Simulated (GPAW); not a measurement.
# Screening of a field by V2CCl2 MXene monolayer

Aim: the dipole that a field along the normal induces in V2CCl2 MXene monolayer.

Main program and level: GPAW 26.7.0; GPAW, PAW setups; layer in a repeated cell with vacuum, relaxation of atoms and in-plane cell, in the first sound run; inputs show where later runs differ.

### 1. Starting point

The cell holds 5 atoms: 2 Cl, 2 V and 1 C. Its edges and angles: a = 3.012 Å, b = 3.012 Å, c = 19.676 Å, α = 90.0°, β = 90.0°, γ = 120.0°. Vacuum lies along c.

### 2. Relaxing the atoms

The atoms are relaxed first, since the surface dipole, and with it the work function, follows the positions of the outer layers.

Contents of run.py:

```python
import json
import numpy as np
from ase import Atoms
from ase.filters import FrechetCellFilter
from ase.optimize import BFGS
from gpaw import GPAW, PW

slab = Atoms(
    ['Cl', 'V', 'C', 'V', 'Cl'],
    positions=[
        [-0.00000, 1.73907, 7.00000],
        [1.50608, 0.86953, 8.64962],
        [0.00000, 0.00000, 9.83814],
        [-0.00000, 1.73907, 11.02665],
        [1.50608, 0.86953, 12.67628]],
    cell=[[3.01215, 0.0, 0.0], [-1.50608, 2.6086, 0.0], [0.0, 0.0, 19.6763]],
    pbc=[True, True, True],
    magmoms=[0.0, 2.0, 0.0, 2.0, 0.0])

slab.calc = GPAW(mode=PW(600), xc='PBE', kpts={'size': (12, 12, 1), 'gamma': True},
                 occupations={'name': 'fermi-dirac', 'width': 0.05}, nbands='160%',
                 convergence={'density': 1e-05}, maxiter=200,
                 symmetry={'tolerance': 1e-3}, txt='slab.txt')
result = {}
# The in-plane cell is free; stress needs a cell that repeats along all three vectors
path = []
opt = BFGS(FrechetCellFilter(slab, mask=[1, 1, 0, 0, 0, 1]), maxstep=0.2)
opt.attach(lambda: path.append((slab.get_potential_energy(), slab.positions.tolist(), slab.get_forces().tolist())))
result['relaxed'] = bool(opt.run(fmax=0.02, steps=45))
result['path'] = path
result['cell'] = slab.cell.tolist()
print('in-plane lattice', slab.cell.cellpar().round(4)[[0, 1, 5]])
energy = slab.get_potential_energy()
fermi = slab.calc.get_fermi_level()
v = slab.calc.get_electrostatic_potential().mean((0, 1)) - fermi
n = slab.calc.get_pseudo_density().mean((0, 1))
L = slab.cell[2, 2]
z = np.arange(len(v)) * L / len(v)
low, high = slab.positions[:, 2].min(), slab.positions[:, 2].max()
below, above = np.interp([low - 4.8, high + 4.8], z, v)
slopes = [np.interp(x, z, np.gradient(v, z)) for x in (low - 4.8, high + 4.8)]
eps = np.array([[slab.calc.get_eigenvalues(k, s) for k in range(len(slab.calc.get_ibz_k_points()))]
                for s in range(slab.calc.get_number_of_spins())]) - fermi
top, bottom = eps[eps < 0].max(), eps[eps > 0].min()
dipole = slab.get_dipole_moment()[2]
print(f'energy {energy:.4f} eV, Fermi level {fermi:.4f} eV, dipole {dipole:.5f} e A')
print(f'potential 4.8 A off the faces, from the Fermi level: lower {below:.4f} eV, upper {above:.4f} eV')
print(f'slope of the potential there: lower {slopes[0]:.5f}, upper {slopes[1]:.5f} eV/A')
print(f'nearest levels on the mesh: {top:.4f} and {bottom:.4f} eV')
print('magnetic moment', round(slab.get_magnetic_moment(), 3))
result.update(energy=energy, fermi=fermi, dipole=dipole, below=below, above=above, slopes=slopes, edges=[top, bottom],
              z=z.tolist(), v=v.tolist(), n=n.tolist(), positions=slab.positions.tolist(),
              forces=slab.get_forces(apply_constraint=False).tolist(), moments=slab.get_magnetic_moments().tolist())
json.dump(result, open('result.json', 'w'))
```

The run is started by

```sh
$ OMP_NUM_THREADS=1 OPENBLAS_NUM_THREADS=1 python run.py
```

The log of the run:

```text
Step          Energy          fmax
BFGS:    0      -33.428189        2.914325
BFGS:    1      -33.682353        2.420062
BFGS:    2      -33.710733        2.571700
BFGS:    3      -34.006466        0.855538
BFGS:    4      -34.042836        0.705012
BFGS:    5      -34.181633        0.752748
BFGS:    6      -34.268910        0.684368
BFGS:    7      -34.294907        0.331052
BFGS:    8      -34.300512        0.138695
BFGS:    9      -34.302751        0.071156
BFGS:   10      -34.304358        0.048917
BFGS:   11      -34.304827        0.044836
BFGS:   12      -34.304879        0.022638
BFGS:   13      -34.304932        0.015657
in-plane lattice [  3.1982   3.1982 120.0001]
energy -34.2912 eV, Fermi level 0.5140 eV, dipole -0.00034 e A
potential 4.8 A off the faces, from the Fermi level: lower 4.7089 eV, upper 4.7106 eV
slope of the potential there: lower -0.00032, upper -0.00038 eV/A
nearest levels on the mesh: -0.0034 and 0.0204 eV
magnetic moment 0.0
```

The job ended after 44 min (1 thread of Arm Neoverse V1, shared host; peak memory 0.78 GiB).

This step gave:

```yaml
dipole_along_the_normal: -3.43e-4 e·Å
levels_nearest_the_fermi_level_on_the_mesh: -0.003400, 0.02040 eV from the Fermi level
sum_of_the_site_moments: 0 μB
```

The electrostatic potential energy of an electron (without an applied field's), less the Fermi level, planar mean oscillates, so the rows of the table below give means over windows of 1.49 Å about each position, cut where the curve ends. Its maxima inside the range that stand out by 2 % of the span (Å: eV): 8.0: -3.44, 9.5: -10.8, 10.2: -10.8, 11.7: -3.44. Its minima: 7.2: -19.0, 9.0: -15.0, 9.8: -13.8, 10.7: -15.0, 12.5: -19.0.

The electrostatic potential energy of an electron (without an applied field's), less the Fermi level, planar mean by z; means over each step:

```tsv
z (Å)	electrostatic potential energy of an electron (without an applied field's), less the Fermi level, planar mean (eV)
0.74	4.71
2.23	4.71
3.72	4.71
5.21	4.57
6.70	-6.13
8.19	-8.37
9.68	-12.3
11.17	-9.25
12.66	-8.82
14.15	4.33
15.64	4.71
17.13	4.71
18.62	4.71
```

The pseudo valence density, planar mean oscillates, so the rows of the table below give means over windows of 1.41 Å about each position, cut where the curve ends. Its maxima inside the range that stand out by 2 % of the span (Å: e/Å³): 7.6: 0.558, 9.0: 1.74, 10.7: 1.74, 12.1: 0.558. Its minima: 8.1: 0.325, 9.8: 0.625, 11.6: 0.325.

The pseudo valence density, planar mean by z; means over each step:

z (Å), pseudo valence density, planar mean (e/Å³) and a bar:
```
     3.52       0.00 
     4.93       0.00 
     6.34       0.22 ######
     7.75       0.47 #############
     9.16       1.08 ##############################
    10.57       1.08 ##############################
    11.98       0.46 #############
    13.39       0.20 ######
    14.80       0.00 
    16.21       0.00
```

The relaxation lowered the energy of the cell by 0.878 eV (energies extrapolated to zero smearing; the optimiser's log prints free energies). The largest force left on a free atom is 0.016 eV/Å.

### 3. The slab's potential

The work function is the vacuum plateau of the electrostatic potential less the Fermi level; a dipole layer lets the two faces have plateaus of their own.

This step: GPAW, PAW setups; slab in vacuum (GPAW 26.7.0).

The cell differs from the one that the last finished run ended in (c 19.676 → 19.239 Å).

Edit run.py of step 2 so:

```diff
@@ -3,4 +3,2 @@
 from ase import Atoms
-from ase.filters import FrechetCellFilter
-from ase.optimize import BFGS
 from gpaw import GPAW, PW
@@ -10,24 +8,17 @@
     positions=[
-        [-0.00000, 1.73907, 7.00000],
-        [1.50608, 0.86953, 8.64962],
-        [0.00000, 0.00000, 9.83814],
-        [-0.00000, 1.73907, 11.02665],
-        [1.50608, 0.86953, 12.67628]],
-    cell=[[3.01215, 0.0, 0.0], [-1.50608, 2.6086, 0.0], [0.0, 0.0, 19.6763]],
-    pbc=[True, True, True],
+        [0.00000, 1.84650, 7.00000],
+        [1.59912, 0.92324, 8.68245],
+        [0.00000, 0.00000, 9.61942],
+        [0.00000, 1.84650, 10.55637],
+        [1.59912, 0.92324, 12.23883]],
+    cell=[[3.19822, 0.0, 0.0], [-1.59912, 2.76974, 0.0], [0.0, 0.0, 19.2388]],
+    pbc=[True, True, False],
     magmoms=[0.0, 2.0, 0.0, 2.0, 0.0])
 
-slab.calc = GPAW(mode=PW(600), xc='PBE', kpts={'size': (12, 12, 1), 'gamma': True},
+slab.calc = GPAW(mode=PW(500), xc='PBE', kpts={'size': (12, 12, 1), 'gamma': True},
                  occupations={'name': 'fermi-dirac', 'width': 0.05}, nbands='160%',
                  convergence={'density': 1e-05}, maxiter=200,
+                 poissonsolver={'dipolelayer': 'xy'},
                  symmetry={'tolerance': 1e-3}, txt='slab.txt')
 result = {}
-# The in-plane cell is free; stress needs a cell that repeats along all three vectors
-path = []
-opt = BFGS(FrechetCellFilter(slab, mask=[1, 1, 0, 0, 0, 1]), maxstep=0.2)
-opt.attach(lambda: path.append((slab.get_potential_energy(), slab.positions.tolist(), slab.get_forces().tolist())))
-result['relaxed'] = bool(opt.run(fmax=0.02, steps=45))
-result['path'] = path
-result['cell'] = slab.cell.tolist()
-print('in-plane lattice', slab.cell.cellpar().round(4)[[0, 1, 5]])
 energy = slab.get_potential_energy()
```

The log of the run:

```text
energy -34.2637 eV, Fermi level 0.6327 eV, dipole 0.00038 e A
potential 4.8 A off the faces, from the Fermi level: lower 4.7141 eV, upper 4.7059 eV
slope of the potential there: lower 0.00005, upper -0.00005 eV/A
nearest levels on the mesh: -0.0032 and 0.0202 eV
magnetic moment 0.001
```

It took 5 min on 1 thread; peak memory 0.34 GiB.

Numbers from this step:

```
dipole along the normal                    : 3.76e-4 e·Å
levels nearest the Fermi level on the mesh : -0.003249, 0.02022 eV from the Fermi level
upper work function                        : 4.706 eV
lower work function                        : 4.714 eV
```

The electrostatic potential energy of an electron (without an applied field's), less the Fermi level, planar mean oscillates, so the rows of the table below give means over windows of 1.44 Å about each position, cut where the curve ends. Its maxima inside the range that stand out by 2 % of the span (Å: eV): 7.8: -3.43, 9.2: -10.8, 10.0: -10.8, 11.4: -3.43. Its minima: 7.0: -19.1, 8.7: -15.0, 9.6: -13.8, 10.6: -15.0, 12.2: -19.1.

Table of electrostatic potential energy of an electron (without an applied field's), less the Fermi level, planar mean by z; means over each step:

```tsv
z (Å)	electrostatic potential energy of an electron (without an applied field's), less the Fermi level, planar mean (eV)
0.72	4.71
2.16	4.71
3.60	4.71
5.04	4.57
6.48	-6.07
7.92	-8.14
9.36	-12.6
10.80	-10.1
12.24	-9.96
13.68	3.83
15.12	4.70
16.56	4.71
18.00	4.71
```

The pseudo valence density, planar mean oscillates, so the rows of the table below give means over windows of 1.35 Å about each position, cut where the curve ends. Its maxima inside the range that stand out by 2 % of the span (Å: e/Å³): 7.3: 0.562, 8.7: 1.75, 10.6: 1.75, 11.9: 0.562. Its minima: 7.9: 0.322, 9.6: 0.625, 11.4: 0.322.

Table of pseudo valence density, planar mean by z; means over each step:

z (Å), pseudo valence density, planar mean (e/Å³) and a bar:
```
     3.38       0.00 
     4.73       0.00 
     6.08       0.20 ######
     7.43       0.46 #############
     8.78       1.09 ##############################
    10.13       1.05 #############################
    11.48       0.53 ###############
    12.83       0.32 #########
    14.18       0.01 
    15.53       0.00
```

The potential is flat to 4.6e-5 eV/Å where it is read, so the vacuum is wide enough.

### 4. Field on

A uniform field along the normal polarises the slab; the atoms stay fixed, so this is the electronic response alone.

Edit run.py of step 3 so:

```diff
@@ -4,2 +4,3 @@
 from gpaw import GPAW, PW
+from gpaw.external import ConstantElectricField
 
@@ -21,2 +22,3 @@
                  poissonsolver={'dipolelayer': 'xy'},
+                 external=ConstantElectricField(-0.2, [0, 0, 1]),
                  symmetry={'tolerance': 1e-3}, txt='slab.txt')
```

The log of the run:

```text
energy -34.2704 eV, Fermi level 0.6318 eV, dipole -0.06578 e A
potential 4.8 A off the faces, from the Fermi level: lower 4.0397 eV, upper 5.3835 eV
slope of the potential there: lower 0.00004, upper -0.00003 eV/A
nearest levels on the mesh: -0.0034 and 0.0205 eV
magnetic moment 0.0
```

It took 20 min on 1 thread; peak memory 0.73 GiB.

This step gave:

```yaml
dipole_along_the_normal: -0.06578 e·Å
levels_nearest_the_fermi_level_on_the_mesh: -0.003405, 0.02046 eV from the Fermi level
potential_below_the_slab_the_applied_field_s_own_ramp_left_out: 4.040 eV from the Fermi level
potential_above_the_slab_the_applied_field_s_own_ramp_left_out: 5.384 eV from the Fermi level
```

The electrostatic potential energy of an electron (without an applied field's), less the Fermi level, planar mean oscillates, so the rows of the table below give means over windows of 1.44 Å about each position, cut where the curve ends. Its maxima inside the range that stand out by 2 % of the span (Å: eV): 7.8: -3.77, 9.2: -10.9, 10.0: -10.7, 11.4: -3.09. Its minima: 7.0: -19.6, 8.7: -15.2, 9.6: -13.8, 10.5: -14.8, 12.2: -18.6.

Electrostatic potential energy of an electron (without an applied field's), less the Fermi level, planar mean against z; means over each step:

```tsv
z (Å)	electrostatic potential energy of an electron (without an applied field's), less the Fermi level, planar mean (eV)
0.72	4.13
2.16	4.04
3.60	4.04
5.04	3.90
6.48	-6.64
7.92	-8.46
9.36	-12.6
10.80	-9.84
12.24	-9.47
13.68	4.48
15.12	5.38
16.56	5.38
18.00	5.38
```

The dipole is now -0.0658 e Å, against 3.8e-4 in the run without a field.

### 5. In a field

Edit run.py of step 4 so:

```diff
@@ -22,3 +22,3 @@
                  poissonsolver={'dipolelayer': 'xy'},
-                 external=ConstantElectricField(-0.2, [0, 0, 1]),
+                 external=ConstantElectricField(-0.1, [0, 0, 1]),
                  symmetry={'tolerance': 1e-3}, txt='slab.txt')
```

The log of the run:

```text
energy -34.2655 eV, Fermi level 0.6325 eV, dipole -0.03289 e A
potential 4.8 A off the faces, from the Fermi level: lower 4.3745 eV, upper 5.0464 eV
slope of the potential there: lower 0.00004, upper -0.00003 eV/A
nearest levels on the mesh: -0.0034 and 0.0204 eV
magnetic moment 0.0
```

It took 22 min on 1 thread; peak memory 0.73 GiB.

Numbers from this step:

```
dipole along the normal                                         : -0.03289 e·Å
levels nearest the Fermi level on the mesh                      : -0.003411, 0.02040 eV from the Fermi level
potential below the slab, the applied field's own ramp left out : 4.375 eV from the Fermi level
potential above the slab, the applied field's own ramp left out : 5.046 eV from the Fermi level
```

The electrostatic potential energy of an electron (without an applied field's), less the Fermi level, planar mean oscillates, so the rows of the table below give means over windows of 1.44 Å about each position, cut where the curve ends. Its maxima inside the range that stand out by 2 % of the span (Å: eV): 7.8: -3.60, 9.2: -10.8, 10.0: -10.8, 11.4: -3.26. Its minima: 7.0: -19.3, 8.7: -15.1, 9.6: -13.8, 10.6: -14.9, 12.2: -18.8.

The electrostatic potential energy of an electron (without an applied field's), less the Fermi level, planar mean by z; means over each step:

z (Å), electrostatic potential energy of an electron (without an applied field's), less the Fermi level, planar mean (eV) and a bar from the least value:
```
     0.72        4.4 #############################
     2.16        4.4 #############################
     3.60        4.4 #############################
     5.04        4.2 #############################
     6.48       -6.4 ###########
     7.92       -8.3 #######
     9.36      -12.6 
    10.80      -10.0 ####
    12.24       -9.7 #####
    13.68        4.2 ############################
    15.12        5.0 ##############################
    16.56        5.0 ##############################
    18.00        5.0 ##############################
```

The dipole is now -0.0329 e Å, against 3.8e-4 in the run without a field.

### 6. Field on

Edit run.py of step 5 so:

```diff
@@ -22,3 +22,3 @@
                  poissonsolver={'dipolelayer': 'xy'},
-                 external=ConstantElectricField(-0.1, [0, 0, 1]),
+                 external=ConstantElectricField(-0.05, [0, 0, 1]),
                  symmetry={'tolerance': 1e-3}, txt='slab.txt')
```

The log of the run:

```text
energy -34.2642 eV, Fermi level 0.6327 eV, dipole -0.01646 e A
potential 4.8 A off the faces, from the Fermi level: lower 4.5420 eV, upper 4.8783 eV
slope of the potential there: lower 0.00004, upper -0.00003 eV/A
nearest levels on the mesh: -0.0034 and 0.0204 eV
magnetic moment 0.0
```

Wall time 23 min (1 thread); peak memory 0.73 GiB.

The electrostatic potential energy of an electron (without an applied field's), less the Fermi level, planar mean oscillates, so the rows of the table below give means over windows of 1.44 Å about each position, cut where the curve ends. Its maxima inside the range that stand out by 2 % of the span (Å: eV): 7.8: -3.52, 9.2: -10.8, 10.0: -10.8, 11.4: -3.35. Its minima: 7.0: -19.2, 8.7: -15.1, 9.6: -13.8, 10.6: -15.0, 12.2: -19.0.

Table of electrostatic potential energy of an electron (without an applied field's), less the Fermi level, planar mean by z; means over each step:

```tsv
z (Å)	electrostatic potential energy of an electron (without an applied field's), less the Fermi level, planar mean (eV)
0.72	4.56
2.16	4.54
3.60	4.54
5.04	4.40
6.48	-6.21
7.92	-8.22
9.36	-12.6
10.80	-10.0
12.24	-9.84
13.68	3.99
15.12	4.87
16.56	4.88
18.00	4.88
```

### 7. Field on

Edit run.py of step 6 so:

```diff
@@ -22,3 +22,3 @@
                  poissonsolver={'dipolelayer': 'xy'},
-                 external=ConstantElectricField(-0.05, [0, 0, 1]),
+                 external=ConstantElectricField(0.05, [0, 0, 1]),
                  symmetry={'tolerance': 1e-3}, txt='slab.txt')
```

The log of the run:

```text
energy -34.2642 eV, Fermi level 0.6327 eV, dipole 0.01646 e A
potential 4.8 A off the faces, from the Fermi level: lower 4.8783 eV, upper 4.5421 eV
slope of the potential there: lower 0.00003, upper -0.00004 eV/A
nearest levels on the mesh: -0.0034 and 0.0203 eV
magnetic moment -0.0
```

The job ended after 23 min (1 thread; peak memory 0.74 GiB).

### 8. Field on

Edit run.py of step 7 so:

```diff
@@ -22,3 +22,3 @@
                  poissonsolver={'dipolelayer': 'xy'},
-                 external=ConstantElectricField(0.05, [0, 0, 1]),
+                 external=ConstantElectricField(0.1, [0, 0, 1]),
                  symmetry={'tolerance': 1e-3}, txt='slab.txt')
```

The log of the run:

```text
energy -34.2655 eV, Fermi level 0.6325 eV, dipole 0.03288 e A
potential 4.8 A off the faces, from the Fermi level: lower 5.0463 eV, upper 4.3746 eV
slope of the potential there: lower 0.00003, upper -0.00004 eV/A
nearest levels on the mesh: -0.0034 and 0.0204 eV
magnetic moment 0.0
```

Wall time 22 min (1 thread); peak memory 0.74 GiB.

(Part 1 of 2 ends here.)

[Logs are printed without paths, hosts, clocks, repeated set-up lines and the standing remarks that a program may print on its own settings, such as how far it seeks lower states.]

[Hosts, paths, dates, database ids (printed as entryN), source tags and the programs' standing remarks are cut or masked in the printed files.]
